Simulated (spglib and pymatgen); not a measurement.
# Nb₃SnGeMo₃ in R3

Space group R3, hexagonal axes (No. 146); a = 7.276 Å, b = 7.276 Å, c = 8.936 Å, α = 90.00°, β = 90.00°, γ = 120.00°

```tsv
atom	site	symmetry	x	y	z
Nb	9b	1	0.2493	0.2531	0.2517
Sn	3a	3.	0.0000	0.0000	0.9990
Ge	3a	3.	0.0000	0.0000	0.5000
Mo	9b	1	0.4186	0.0827	0.0820
```

All Mo atoms are moved by 0.15 Å along [111], the rest is kept.

Q: Give the symmetry of the changed crystal and its independent sites.

A: Triclinic, point group 1 (order 1, from 3), Pearson symbol aP8. Geometry alone; nothing is said of energy. Sites in one of the equivalent settings:

Space group P1 (No. 1); a = b = c = 5.1497 Å, α = β = γ = 89.89°

| atom | site | symmetry | x | y | z |
|---|---|---|---|---|---|
| Nb | 1a | 1 | 0.4990 | 0.0014 | 0.7445 |
| Nb | 1a | 1 | 0.0014 | 0.7445 | 0.4990 |
| Nb | 1a | 1 | 0.7445 | 0.4990 | 0.0014 |
| Sn | 1a | 1 | 0.0010 | 0.0010 | 0.0010 |
| Ge | 1a | 1 | 0.5000 | 0.5000 | 0.5000 |
| Mo | 1a | 1 | 0.4865 | 0.9747 | 0.2539 |
| Mo | 1a | 1 | 0.9877 | 0.2279 | 0.4995 |
| Mo | 1a | 1 | 0.2409 | 0.4734 | 0.0008 |

Structure: Materials Project mp-1220575, relaxed with DFT. Worked out with spglib and pymatgen to 0.01 Å.
